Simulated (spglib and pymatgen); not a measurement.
# Gd$_{2}$S$_{2}$O: one structure

Gd2S2O: monoclinic, a = 8.3550 Å, b = 6.9994 Å, c = 6.9278 Å, α = 90.00°, β = 99.22°, γ = 90.00°.

Question: Give the spacings of the planes (301) and (-1 2 -1) and the angle between them.

Answer: d(301) = 2.420 Å, d(-1 2 -1) = 2.846 Å, angle between normals 122.0°; both lie in the zone [-1 1 3].

Question: Give the spacings of the planes (110) and (3 3 -1) and the angle between them.

Answer: d(110) = 5.336 Å, d(3 3 -1) = 1.767 Å, angle between normals 14.9°; both lie in the zone [-1 1 0].

Question: Give the spacings of the planes (3 2 -1) and (321) and the angle between them.

Answer: d(3 2 -1) = 2.140 Å, d(321) = 1.990 Å, angle between normals 34.9°; both lie in the zone [2 -3 0].

Structure: Materials Project mp-561849, relaxed with DFT. By spglib and pymatgen, symprec 0.01 Å.
